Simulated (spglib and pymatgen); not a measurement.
```xyz
6
Lattice="5.1285 0.0000 0.0000 -2.5642 4.4414 0.0000 0.0000 0.0000 4.0736" Properties=species:S:1:pos:R:3 pbc="T T T"
La     0.0000     0.0000     0.0000
Cu    -1.2821     2.2207     2.0368
Cu     2.5642     0.0000     2.0368
Cu     1.2821     2.2207     2.0368
Cu     0.0000     2.9609     0.0000
Cu     2.5642     1.4805     0.0000
```

Problem. Determine the space group and list the independent atoms.

Solution. Hexagonal, point group 6/mmm, Pearson symbol hP6; the primitive cell holds 6 atoms. Sites, in one of the equivalent choices of origin:

Space group P6/mmm (No. 191); a = 5.1285 Å, b = 5.1285 Å, c = 4.0736 Å, α = 90.00°, β = 90.00°, γ = 120.00°

```tsv
atom	site	symmetry	x	y	z
La	1a	6/mmm	0.0000	0.0000	0.0000
Cu	3g	mmm	0.5000	0.5000	0.5000
Cu	2c	-6m2	0.3333	0.6667	0.0000
```

Structure: Materials Project mp-2613, relaxed with DFT. By spglib and pymatgen, symprec 0.01 Å.
